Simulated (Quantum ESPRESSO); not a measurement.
# BP/SiC(110) interfaces, stepped through the in-plane cubic lattice constant, part 4 of 9

Aim: how the results for BP/SiC(110) interfaces change with the in-plane cubic lattice constant.

Quantum ESPRESSO 7.5; plane-wave DFT, PBE, GBRV ultrasoft pseudopotentials.

So far. Step 5 (Relaxing cell and ions, 4.34 Å):  The last row is no step: it is a fresh SCF in the final cell with a new plane-wave basis, +0 meV from the row before.

## 6. Self-consistent run, 4.34 Å

Input file m0.bulk.in:

```
&control
  prefix = 'm0.bulk'
  outdir = './out'
  pseudo_dir = './pseudo'
  calculation = 'scf'
  tprnfor = .true.
/
&system
  ibrav = 0
  nat = 4
  ntyp = 2
  ecutwfc = 40
  ecutrho = 200
  occupations = 'smearing'
  smearing = 'fd'
  degauss = 0.002
  nbnd = 12
/
&electrons
  conv_thr = 1e-09
  mixing_beta = 0.4
  electron_maxstep = 120
/
ATOMIC_SPECIES
  Si  28.0850  si_pbe_v1.uspp.F.UPF
  C   12.0110  c_pbe_v1.2.uspp.F.UPF
CELL_PARAMETERS angstrom
  4.34000000000000 0.00000000000000 0.00000000000000
  0.00000000000000 3.06884343000000 0.00000000000000
  0.00000000000000 0.00000000000000 3.10837685200000
ATOMIC_POSITIONS crystal
  Si  -0.000614616300 0.000000000000 0.000000000000
  C   0.250614043000 0.500000000000 0.000000000000
  Si  0.499385464500 0.500000000000 0.500000000000
  C   0.750615108800 0.000000000000 0.500000000000
K_POINTS automatic
  6 8 8 0 0 0
```

Launch:

```console
$ OMP_NUM_THREADS=1 mpirun -n 4 pw.x -nk 4 -in m0.bulk.in > m0.bulk.out
```

Log:

```text
[banner, memory and clock lines left out]
Program PWSCF v.7.5 starts
[citation notice left out]

[...]
Message from routine setup:
[...]
bravais-lattice index     =            0
     lattice parameter (alat)  =       8.2014  a.u.
     unit-cell volume          =     279.3796 (a.u.)^3
     number of atoms/cell      =            4
     number of atomic types    =            2
     number of electrons       =        16.00
     number of Kohn-Sham states=           12
     kinetic-energy cutoff     =      40.0000  Ry
     charge density cutoff     =     200.0000  Ry
     scf convergence threshold =      1.0E-09
     mixing beta               =       0.4000
     number of iterations used =            8  plain     mixing
     Exchange-correlation= SLA  PW   PBE  PBE
                           (   1   4   3   4   0   0   0)

[...]
PseudoPot. # 1 for Si read from file:
     ./pseudo/si_pbe_v1.uspp.F.UPF
     Pseudo is Ultrasoft + core correction, Zval =  4.0
     Generated by new atomic code, or converted to UPF format
     Using radial grid of  899 points,  6 beta functions with:
                l(1) =   0
                l(2) =   0
                l(3) =   1
                l(4) =   1
                l(5) =   2
                l(6) =   2
     Q(r) pseudized with  8 coefficients,  rinner =    0.900   0.900   0.900
                                                       0.900   0.900

     PseudoPot. # 2 for C  read from file:
     ./pseudo/c_pbe_v1.2.uspp.F.UPF
     Pseudo is Ultrasoft + core correction, Zval =  4.0
     Generated by new atomic code, or converted to UPF format
     Using radial grid of  721 points,  4 beta functions with:
                l(1) =   0
                l(2) =   0
                l(3) =   1
                l(4) =   1
     Q(r) pseudized with  8 coefficients,  rinner =    1.100   1.100   1.100

     atomic species   valence    mass     pseudopotential
     Si                4.00    28.08500     Si( 1.00)
     C                 4.00    12.01100     C ( 1.00)

      4 Sym. Ops. (no inversion) found

[...]
number of k points=   100  Fermi-Dirac smearing, width (Ry)=  0.0020

     Number of k-points >= 100: set verbosity='high' to print them.

     Dense  grid:    13361 G-vectors     FFT dimensions: (  40,  27,  27)

     Smooth grid:     9565 G-vectors     FFT dimensions: (  36,  24,  24)

     Initial potential from superposition of free atoms

     starting charge      15.9986, renormalised to      16.0000
     Starting wfcs are   16 randomized atomic wfcs

     per-process dynamical memory:    20.5 Mb

     Self-consistent Calculation

     iteration #  1     ecut=    40.00 Ry     beta= 0.40
     Davidson diagonalization with overlap
     ethr =  1.00E-02,  avg # of iterations =  3.4

     total energy              =     -42.09541040 Ry
     estimated scf accuracy    <       0.86568472 Ry

     iteration #  2     ecut=    40.00 Ry     beta= 0.40
[...]
total energy              =     -42.22941328 Ry
     estimated scf accuracy    <       0.03032940 Ry

     iteration #  3     ecut=    40.00 Ry     beta= 0.40
[...]
total energy              =     -42.23290827 Ry
     estimated scf accuracy    <       0.00855657 Ry

     iteration #  4     ecut=    40.00 Ry     beta= 0.40
[...]
total energy              =     -42.23355195 Ry
     estimated scf accuracy    <       0.00072378 Ry

     iteration #  5     ecut=    40.00 Ry     beta= 0.40
[...]
total energy              =     -42.23356218 Ry
     estimated scf accuracy    <       0.00030114 Ry

     iteration #  6     ecut=    40.00 Ry     beta= 0.40
[...]
total energy              =     -42.23356192 Ry
     estimated scf accuracy    <       0.00005416 Ry

[...]
iteration #  9     ecut=    40.00 Ry     beta= 0.40
[...]
total energy              =     -42.23358596 Ry
     estimated scf accuracy    <       0.00000018 Ry

     iteration # 10     ecut=    40.00 Ry     beta= 0.40
[...]
total energy              =     -42.23358609 Ry
     estimated scf accuracy    <          5.1E-09 Ry

     iteration # 11     ecut=    40.00 Ry     beta= 0.40
[...]
total energy              =     -42.23358609 Ry
     estimated scf accuracy    <          1.6E-09 Ry

     iteration # 12     ecut=    40.00 Ry     beta= 0.40
[...]
End of self-consistent calculation

     Number of k-points >= 100: set verbosity='high' to print the bands.

     the Fermi energy is    10.0865 ev

!    total energy              =     -42.23358609 Ry
     estimated scf accuracy    <          3.8E-11 Ry
     smearing contrib. (-TS)   =      -0.00000000 Ry
     internal energy E=F+TS    =     -42.23358609 Ry

     The total energy is F=E-TS. E is the sum of the following terms:
     one-electron contribution =      11.19394761 Ry
     hartree contribution      =       4.66966878 Ry
     xc contribution           =     -16.24000070 Ry
     ewald contribution        =     -41.85720178 Ry

     convergence has been achieved in  12 iterations

     Forces acting on atoms (cartesian axes, Ry/au):

     atom    1 type  1   force =    -0.00018103    0.00000000    0.00000000
     atom    2 type  2   force =     0.00018325    0.00000000    0.00000000
     atom    3 type  1   force =    -0.00018103    0.00000000    0.00000000
     atom    4 type  2   force =     0.00017882    0.00000000    0.00000000

     Total force =     0.000362     Total SCF correction =     0.000001

[...]
```

The job ended after 6.2 s (4 MPI ranks of Arm Neoverse V2, shared host; peak memory 0.25 GiB; 24 s of CPU time).

This step gave:

```
free energy                          : -574.6172 eV
Fermi energy                         : 10.09 eV
valence top, on the run's zero       : 9.501 eV
conduction bottom, on the run's zero : 10.78 eV
gap by band count                    : 1.275 eV
```

## 7. Potential by pp.x, 4.34 Å

Input file m0.bulk.pot.in:

```
&inputpp
  prefix = 'm0.bulk'
  outdir = './out'
  filplot = 'm0.bulk.pot.dat'
  plot_num = 11
/
```

Launch:

```console
$ OMP_NUM_THREADS=1 mpirun -n 4 pp.x -in m0.bulk.pot.in > m0.bulk.pot.out
```

Log:

```text
[banner, memory and clock lines left out]
Program POST-PROC v.7.5 starts

          URL

     ./out/m0.bulk.save/

     IMPORTANT: XC functional enforced from input :
     Exchange-correlation= PBE
                           (   1   4   3   4   0   0   0)
     Any further DFT definition will be discarded
     Please, verify this is what you really want

     Calling punch_plot, plot_num =  11
     Writing data to file  m0.bulk.pot.dat
     Message from routine chdens:
     namelist plot not found or invalid, exiting
```

Wall time 0.7 s (4 MPI ranks); peak memory 0.09 GiB.

Electrostatic potential energy of an electron; zero at the highest filled level of the SCF mesh. Potential energy, planar mean against z:

```tsv
z (Å)	potential energy, planar mean (eV)
0.00	-12.1
0.12	-11.5
0.23	-10.1
0.46	-6.01
0.58	-4.26
0.69	-3.18
0.81	-2.95
1.04	-5.07
1.15	-7.05
1.27	-9.16
1.38	-10.9
1.61	-11.9
1.73	-10.9
1.84	-9.16
1.96	-7.05
2.19	-3.63
2.30	-2.95
2.42	-3.18
2.53	-4.26
2.76	-8.12
2.88	-10.1
2.99	-11.5
```

(Part 4 of 9 ends here.)

[Logs are printed without paths, hosts, clocks, repeated set-up lines and the standing remarks that a program may print on its own settings, such as how far it seeks lower states.]

[Hosts, paths, dates, database ids (printed as entryN), source tags and the programs' standing remarks are cut or masked in the printed files.]

[Maps of the electrostatic potential energy from the unnamed code leave out the sawtooth potential of an applied field or a dipole correction, so their vacuum need not be flat; planar profiles and work functions include it.]
